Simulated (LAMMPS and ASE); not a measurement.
Interatomic potentials scored against PBE, large cores on Se, Te, I, Au, Hg on 6 thermal frames of CdTe (zinc blende), 64 atoms, from CHGNet MD at 300 K and 0 GPa (started from the crystal; by its diffusion the run was solid).

Reference: DFT, PBE, plane waves, the unnamed code's default PAW set, large cores on Se, Te, I, Au, Hg, run with the unnamed code at one k-point, whose own sampling error enters the misses (most for metals); rms force 0.51 eV/Å, static pressure 0.0 GPa, which carries the basis error of a finite cutoff. Potentials ran in LAMMPS and ASE. The frames were drawn by CHGNet 0.3.0, which favours it. The MPtrj networks were trained on PBE and PBE+U, and their training set holds relaxations of crystals, many of these compositions among them. Potentials trained on another functional, or fitted to measurement, also carry the gap between that and the reference.

- bond-order CdZnTe_v2.bop.table: classical MD, LAMMPS pair style bop, file CdZnTe_v2.bop.table
- CHGNet 0.3.0: CHGNet 0.3.0, trained on MPtrj (PBE and PBE+U)
- SevenNet-0: SevenNet-0, trained on MPtrj
- bond-order CdTe.bop.table: classical MD, LAMMPS pair style bop, file CdTe.bop.table
- bond-order CdTeSe.bop.table: classical MD, LAMMPS pair style bop, file CdTeSe.bop.table
- CHGNet r2SCAN: CHGNet transfer-learned on r2SCAN data
- CdTeZnSeHgS0.sw: classical MD, LAMMPS pair style sw, file CdTeZnSeHgS0.sw
- SevenNet-l3i5: SevenNet-l3i5, trained on MPtrj
- CdTe.sw: classical MD, LAMMPS pair style sw, file CdTe.sw

```json
[
 {"potential": "SevenNet-0", "force RMSE (eV/Å)": "0.052", "RMSE over rms force": "0.10", "force correlation": "0.99", "relative energy RMSE (meV/atom)": "1.2", "static pressure miss (GPa)": "-0.0"},
 {"potential": "SevenNet-l3i5", "force RMSE (eV/Å)": "0.074", "RMSE over rms force": "0.14", "force correlation": "0.99", "relative energy RMSE (meV/atom)": "1.5", "static pressure miss (GPa)": "-0.0"},
 {"potential": "CHGNet 0.3.0", "force RMSE (eV/Å)": "0.28", "RMSE over rms force": "0.54", "force correlation": "0.93", "relative energy RMSE (meV/atom)": "8.5", "static pressure miss (GPa)": "+0.1"},
 {"potential": "CHGNet r2SCAN", "force RMSE (eV/Å)": "0.36", "RMSE over rms force": "0.70", "force correlation": "0.89", "relative energy RMSE (meV/atom)": "9.3", "static pressure miss (GPa)": "-0.7"},
 {"potential": "CdTe.sw", "force RMSE (eV/Å)": "0.36", "RMSE over rms force": "0.71", "force correlation": "0.85", "relative energy RMSE (meV/atom)": "7.9", "static pressure miss (GPa)": "-1.2"},
 {"potential": "bond-order CdZnTe_v2.bop.table", "force RMSE (eV/Å)": "0.40", "RMSE over rms force": "0.78", "force correlation": "0.88", "relative energy RMSE (meV/atom)": "8.6", "static pressure miss (GPa)": "-1.8"},
 {"potential": "bond-order CdTeSe.bop.table", "force RMSE (eV/Å)": "0.40", "RMSE over rms force": "0.78", "force correlation": "0.88", "relative energy RMSE (meV/atom)": "8.6", "static pressure miss (GPa)": "-1.8"},
 {"potential": "CdTeZnSeHgS0.sw", "force RMSE (eV/Å)": "0.50", "RMSE over rms force": "0.98", "force correlation": "0.87", "relative energy RMSE (meV/atom)": "12", "static pressure miss (GPa)": "-2.2"},
 {"potential": "bond-order CdTe.bop.table", "force RMSE (eV/Å)": "0.75", "RMSE over rms force": "1.45", "force correlation": "0.88", "relative energy RMSE (meV/atom)": "15", "static pressure miss (GPa)": "+4.0"}
]
```
